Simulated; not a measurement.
H₁₂CoO₆, charge +2, sextet, at a GFN2-xTB geometry of the parent state (such geometries of metal compounds can be far from the true shape) (another spin typed on purpose, not shown lowest); the program with R2SCAN/def2-SV(P).

Input for the program:
Input for the program:
```yaml
crystal:
  periodic: [false, false, false]
  atoms:
    - {symbol: Co, position_ang: [-0.00000000, -0.00000000, 0.00000000]}
    - {symbol: O, position_ang: [1.38170767, -0.75208194, -1.49026384]}
    - {symbol: H, position_ang: [2.30151986, -0.47618715, -1.58208809]}
    - {symbol: H, position_ang: [1.33957051, -1.66960512, -1.78611558]}
    - {symbol: O, position_ang: [-1.39651221, 0.82567230, 1.43654048]}
    - {symbol: H, position_ang: [-1.17714656, 0.86222891, 2.37552658]}
    - {symbol: H, position_ang: [-2.35669860, 0.75046940, 1.38185309]}
    - {symbol: O, position_ang: [-1.39506173, 0.40333023, -1.60833987]}
    - {symbol: H, position_ang: [-1.17846182, 0.17483789, -2.52049572]}
    - {symbol: H, position_ang: [-1.98870764, 1.16261453, -1.64927862]}
    - {symbol: O, position_ang: [-0.83555811, -1.99569659, 0.12110904]}
    - {symbol: H, position_ang: [-0.96682501, -2.49262032, 0.93746674]}
    - {symbol: H, position_ang: [-1.52802029, -2.28024468, -0.48772681]}
    - {symbol: O, position_ang: [0.91990813, 1.95856113, -0.11591796]}
    - {symbol: H, position_ang: [0.60259745, 2.68766610, 0.43077432]}
    - {symbol: H, position_ang: [1.28121012, 2.35421092, -0.91811881]}
    - {symbol: O, position_ang: [1.32551626, -0.43978513, 1.65687216]}
    - {symbol: H, position_ang: [1.72950128, -1.29848737, 1.83016569]}
    - {symbol: H, position_ang: [1.94146071, 0.22511690, 1.98803721]}
basis:
  gaussian:
    orbitals: def2-SV_P_.json
hamiltonian:
  xc: r2scan
total_charge: 2
magnetization: {spin_polarized: true, initial_magnetization: 5}
```
The basis file holds def2-SV(P) in the JSON format of the Basis Set Exchange.

The log (banner, timings and long lists left out):

```
Functional definition: r2SCAN
1778 factors; their error is unknown
mean field evaluation 1: about -50015.6891 eV, gradient 1.1e2 eV
mean field evaluation 2: about -49453.1659 eV, gradient 2.5e2 eV
mean field evaluation 4: about -49894.8603 eV, gradient 1.9e2 eV
mean field evaluation 8: about -50062.8043 eV, gradient 5.3e-1 eV
mean field evaluation 16: about -50062.7642 eV, gradient 2.4e-5 eV
mean field evaluation 32: about -50061.4798 eV, gradient 4.0e-6 eV
mean field evaluation 64: about -50062.5347 eV, gradient 1.8e-1 eV
mean field evaluation 96: about -50060.7878 eV, gradient 4.5e0 eV
mean field evaluation 128: about -50061.2252 eV, gradient 4.9e0 eV
mean field -50062.76415813 eV, -1839.7726490510 hartree, gradient 3.9e-6 eV, S^2 8.753875; 9 other end points of the search recorded, 0 dependent functions left out
reference -50062.76419231 eV, -1839.7726503071 hartree; 45, 40 occupied and 87, 92 virtual orbitals, 1778 factors
Total energy: -50062.76419231 eV, -1839.7726503071 hartree
```
